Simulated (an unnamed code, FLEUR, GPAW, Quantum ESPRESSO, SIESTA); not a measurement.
## Code comparison for CdIn (P1, 2 atoms in the cell)

Self-consistent single point.

```xyz
2
Lattice="3.1401 0.0000 0.0000 -1.5701 2.7194 0.0000 0.0000 0.0000 5.7718" Properties=species:S:1:pos:R:3 pbc="T T T"
Cd     0.0219     0.0493     2.8348
In     1.5482     0.8572     0.0511
```

Shared settings, as the unnamed code writes them: kpoints.mp_grid.grid = 4 4 2; scf.occupations.method = fermi_dirac; scf.occupations.width = 0.05 eV. Potentials and cutoffs stand in the table.

| code | model | pressure (GPa) | largest force (eV/Å) | cutoff |
|---|---|---|---|---|
| unnamed code | PBEsol, PAW files made with PBE | -0.71 | 0.268 | default |
| FLEUR | PBEsol, all-electron FLAPW (FLEUR), scalar-relativistic valence | – | 0.270 | Kmax 3.8 1/bohr |
| GPAW | PBEsol, GPAW PAW datasets PBEsol (made by gpaw-setup) | -1.23 | 0.265 | 550 eV |
| Quantum ESPRESSO | PBEsol, GBRV 1.5 ultrasoft (PBESOL) pseudopotentials | -1.41 | 0.270 | 40 Ry |
| SIESTA | GGA PBEsol, numerical atomic orbitals DZP, PseudoDojo PBEsol standard norm-conserving potentials (rewritten from UPF to PSML) | -1.97 | 0.268 | grid 350 Ry |

A dash marks a value that a program does not give, or that is left out as unsure.

The spread over the programs that give each value: pressure within 1.26 GPa; largest force within 0.005 eV/Å.

SIESTA uses small atom-centred bases, whose incompleteness enters pressures, forces and empty levels differently from a plane-wave cutoff. FLEUR treats all electrons, but the usual bases taken here (sphere radii, linearisation, local orbitals, empty states) were not tested for convergence, so the values are no reference for the others. The unnamed code's pressure is given at a fixed set of plane waves, as the other plane-wave codes print theirs.

On the base mesh (8 8 4) the same programs gave: the unnamed code pressure -1.31 GPa; Quantum ESPRESSO pressure -2.00 GPa; GPAW pressure -1.86 GPa; SIESTA pressure -2.85 GPa.

The values differ from the base mesh's, so the mesh still matters here: the table compares the programs at equal settings.

The starting cell comes from a database of computed structures (which also holds hypothetical and non-ambient phases and stackings), without a prior relaxation at this level. Its atoms were displaced at random from the sites of space group no. 187.

Left out of this page: CP2K (on another mesh); Elk (not drawn, or without a comparable value).

Keys are those of the unnamed code.
